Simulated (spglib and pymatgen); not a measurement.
Simulated powder pattern, Cu Kα, λ = 1.54184 Å (kinematic, ideal powder, no thermal factors, no anomalous dispersion; the 14 strongest lines at most, above 1 %, up to 2θ = 90°):

```json
[
 {"2θ (°)": "12.09", "I/Imax (%)": "20"},
 {"2θ (°)": "25.52", "I/Imax (%)": "39"},
 {"2θ (°)": "28.85", "I/Imax (%)": "35"},
 {"2θ (°)": "32.35", "I/Imax (%)": "15"},
 {"2θ (°)": "35.54", "I/Imax (%)": "100"},
 {"2θ (°)": "35.97", "I/Imax (%)": "73"},
 {"2θ (°)": "36.83", "I/Imax (%)": "47"},
 {"2θ (°)": "38.08", "I/Imax (%)": "19"},
 {"2θ (°)": "47.10", "I/Imax (%)": "37"},
 {"2θ (°)": "55.57", "I/Imax (%)": "28"},
 {"2θ (°)": "62.97", "I/Imax (%)": "16"},
 {"2θ (°)": "64.38", "I/Imax (%)": "15"},
 {"2θ (°)": "69.63", "I/Imax (%)": "14"},
 {"2θ (°)": "71.25", "I/Imax (%)": "22"}
]
```

Problem. To which candidate does the pattern belong?
A. Y5Pt3, P6₃/mcm (No. 193), a = b = 8.4537 Å, c = 6.1885 Å, α = β = 90.00°, γ = 120.00°
B. YN, Fm-3m (No. 225), a = b = c = 4.8967 Å, α = β = γ = 90.00°
C. YPt2, Fd-3m, origin choice 1 (No. 227), a = b = c = 7.6508 Å, α = β = γ = 90.00°
D. YGe3, Cmcm (No. 63), a = 4.0239 Å, b = 21.0726 Å, c = 3.8946 Å, α = β = γ = 90.00°

Solution. A, Y5Pt3, P6₃/mcm (No. 193), a = b = 8.4537 Å, c = 6.1885 Å, α = β = 90.00°, γ = 120.00°

Other candidates: YN, DFT-relaxed, Materials Project mp-2114; YGe3, DFT-relaxed, Materials Project mp-29772; YPt2, DFT-relaxed, Materials Project mp-2674.

Structure: Materials Project mp-1178745, relaxed with DFT. Worked out with spglib and pymatgen to 0.01 Å.
